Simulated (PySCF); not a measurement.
Gas-phase reaction: Al₂O₂ + 2 H₂O ⇌ 2 AlOH + H₂O₂

Method: PySCF energies plus ideal-gas RRHO corrections (1 bar). The comparison is the NASA 1993 polynomial table, which mixes measured and estimated data. After a fit of one offset per element over all species, the range-separated, M06-2X, PBE0/def2-QZVP and CCSD(T)/def2-TZVPP enthalpies, where run, lie to one side of the table for Al₂O₂ (+36 kJ/mol): a fault of the table's entry, another state or a shared error of the levels is possible; this was not checked at source. † marks an energy on the PBE0/def2-TZVP geometry and frequencies. MP2 and CCSD(T) freeze the core. All species are closed-shell singlets. MP2 isn't extrapolated to the basis-set limit. CCSD(T) isn't extrapolated to the basis-set limit. Strong static correlation: Al₂O₂. The table's entry may be an old estimate for Al₂O₂, AlOH (not checked at source). Warning, large T1 diagnostic: Al₂O₂ (CCSD(T)/def2-TZVPP†).

```json
[
 {"level": "table", "ΔH°(298 K), kJ": "382.1"},
 {"level": "CCSD(T)/def2-TZVPP†", "ΔH°(298 K), kJ": "363.8"},
 {"level": "M06-2X/def2-TZVP†", "ΔH°(298 K), kJ": "___"},
 {"level": "MP2/def2-SVP†", "ΔH°(298 K), kJ": "___"},
 {"level": "ωB97M-V/def2-TZVP†", "ΔH°(298 K), kJ": "285.4"},
 {"level": "ωB97X-V/def2-TZVP†", "ΔH°(298 K), kJ": "___"}
]
```

Task: Some entries are withheld; supply them.

Result: 
- M06-2X/def2-TZVP†, ΔH°(298 K), kJ: 305.9
- MP2/def2-SVP†, ΔH°(298 K), kJ: 358.0
- ωB97X-V/def2-TZVP†, ΔH°(298 K), kJ: 276.4
